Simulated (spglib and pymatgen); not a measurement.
Space group R-3, hexagonal axes (No. 148); a = 8.9876 Å, b = 8.9876 Å, c = 17.0744 Å, α = 90.00°, β = 90.00°, γ = 120.00°

```
atom  site  symmetry       x       y       z
----  ----  --------  ------  ------  ------
Nd      3a       -3.  0.0000  0.0000  0.0000
Nd      6c        3.  0.0000  0.0000  0.1988
Nd     18f         1  0.0867  0.4080  0.0749
Pt     18f         1  0.3509  0.0708  0.2374
```

Q: Which reflections appear in the electron diffraction pattern down [110]?

A: one of each Friedel pair, out to 0.56 1/Å (kinematic intensities, thin crystal, no double diffraction; above 0.5 % of the strongest):

```json
[
 {"hkl": "1 -1 -1", "g (1/Å)": "0.141", "d (Å)": "7.082", "I (%)": "3.8"},
 {"hkl": "003", "g (1/Å)": "0.176", "d (Å)": "5.691", "I (%)": "2.0"},
 {"hkl": "1 -1 5", "g (1/Å)": "0.320", "d (Å)": "3.127", "I (%)": "19"},
 {"hkl": "2 -2 4", "g (1/Å)": "0.348", "d (Å)": "2.876", "I (%)": "11"},
 {"hkl": "006", "g (1/Å)": "0.351", "d (Å)": "2.846", "I (%)": "100"},
 {"hkl": "3 -3 0", "g (1/Å)": "0.385", "d (Å)": "2.594", "I (%)": "74"},
 {"hkl": "2 -2 -5", "g (1/Å)": "0.390", "d (Å)": "2.567", "I (%)": "11"},
 {"hkl": "3 -3 3", "g (1/Å)": "0.424", "d (Å)": "2.361", "I (%)": "3.3"},
 {"hkl": "2 -2 7", "g (1/Å)": "0.484", "d (Å)": "2.067", "I (%)": "2.2"},
 {"hkl": "4 -4 -1", "g (1/Å)": "0.517", "d (Å)": "1.933", "I (%)": "0.6"},
 {"hkl": "3 -3 6", "g (1/Å)": "0.522", "d (Å)": "1.917", "I (%)": "7.5"},
 {"hkl": "3 -3 -6", "g (1/Å)": "0.522", "d (Å)": "1.917", "I (%)": "8.0"},
 {"hkl": "4 -4 2", "g (1/Å)": "0.527", "d (Å)": "1.897", "I (%)": "2.4"},
 {"hkl": "009", "g (1/Å)": "0.527", "d (Å)": "1.897", "I (%)": "5.1"},
 {"hkl": "2 -2 -8", "g (1/Å)": "0.534", "d (Å)": "1.871", "I (%)": "4.0"},
 {"hkl": "4 -4 -4", "g (1/Å)": "0.565", "d (Å)": "1.771", "I (%)": "7.1"}
]
```

Coordinates from mp-1103985 of the Materials Project (computed, not measured). Analysis: spglib and pymatgen, 0.01 Å.
